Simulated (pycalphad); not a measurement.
An equivalent pycalphad script:

```python
from pycalphad import Database, equilibrium, calculate, variables as v
import numpy as np
db = Database('COST507.tdb')
comps = ['MN', 'CR', 'VA']
phases = ['BCC_A2', 'CBCC_A12', 'CR3MN5', 'CUB_A13', 'FCC_A1', 'HIGH_SIGMA', 'LIQUID', 'SIGMA']
eq = equilibrium(db, comps, phases, {v.X('CR'): 0.73, v.T: np.arange(2400, 499, -75), v.P: 101325, v.N: 1}, output=['HM', 'SM'])
```

Source of the numbers: pycalphad with the COST 507 light-alloy database (1999); pressure 1 atm. No gas phase is included, though pure Mn would boil below 2127 °C. The database dates from 1999; later assessments differ in places, in temperatures and in the compounds included. Phase fractions are per mole of atoms. Diffusion is slow at the low end, where real alloys seldom reach equilibrium.

Results at three of the temperatures:

```
T = 1650.00 K, P = 101325 Pa, N = 1 mol of atoms
G = -91599 J/mol, H = 42313 J/mol, S = 81.16 J/(mol K)  (SER reference)
chemical potentials (J/mol): Mn -114457, Cr -83145
phase             fraction      x(Mn)      x(Cr)
BCC_A2              1.0000     0.2700     0.7300
```

```
T = 1050.00 K, P = 101325 Pa, N = 1 mol of atoms
G = -48066 J/mol, H = 18565 J/mol, S = 63.46 J/(mol K)  (SER reference)
chemical potentials (J/mol): Mn -61817, Cr -42980
phase             fraction      x(Mn)      x(Cr)
BCC_A2              1.0000     0.2700     0.7300
```

```
T = 525.00 K, P = 101325 Pa, N = 1 mol of atoms
G = -20011 J/mol, H = 1615 J/mol, S = 41.19 J/(mol K)  (SER reference)
chemical potentials (J/mol): Mn -29760, Cr -16404
phase             fraction      x(Mn)      x(Cr)
BCC_A2              0.8511     0.2079     0.7921
CR3MN5              0.1489     0.6250     0.3750
```

Changes of the phase set, refined by bisection:

| T (°C) | phases above | phases below |
|---|---|---|
| 1734.7 | liquid | bcc + liquid |
| 1608.5 | bcc + liquid | bcc |
| 492.0 | bcc | bcc + CR3MN5 |

Database names, with the compositions (at.%) that they take in these runs: CR3MN5: Mn 62 Cr 38. BCC_A2 is bcc.
